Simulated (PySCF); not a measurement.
Gas-phase reaction: 3 F2 + 2 C → C2F6

Method: PySCF energies plus ideal-gas RRHO corrections (1 bar). † marks an energy on the PBE0/def2-TZVP geometry and frequencies. MP2 and CCSD(T) freeze the core. Open shells (unrestricted): C (multiplicity 3, electronic degeneracy 9); the rest are closed-shell singlets. Spin-orbit splitting is ignored; it lowers the true energy and changes the entropy of C. B3LYP is the form with VWN-RPA correlation. MP2 isn't extrapolated to the basis-set limit; its ΔH°(298 K) is -2880.3 kJ in def2-SVP and -2864.1 kJ in def2-TZVPP. CCSD(T) isn't extrapolated to the basis-set limit. The harmonic model lacks anharmonicity and excited electronic states, which grow with temperature; levels with a mode under 35 cm⁻¹ are left out. Internal rotation in C2F6 is treated as a harmonic vibration of one conformer, which makes the entropy rough.

ΔH° and ΔS° at 298 K: B3LYP/def2-TZVP† -2738 kJ, -591 J/K; CCSD(T)/def2-SVP† -2758 kJ, -591 J/K; M06-2X/def2-TZVP† -2867 kJ, -591 J/K; MP2/def2-SVP† -2880 kJ, -591 J/K.

With the heat capacities included, give log10 K (1 bar) at 600, 1000, 1200, 1800, 2500 K from B3LYP/def2-TZVP†, CCSD(T)/def2-SVP†, M06-2X/def2-TZVP†, MP2/def2-SVP†.


```tsv
T (K)	B3LYP/def2-TZVP†	CCSD(T)/def2-SVP†	M06-2X/def2-TZVP†	MP2/def2-SVP†
600	207.3	209.1	218.6	219.7
1000	112.0	113.0	118.7	119.4
1200	88.1	89.0	93.7	94.3
1800	48.6	49.2	52.3	52.7
2500	26.6	27.0	29.3	29.5
```
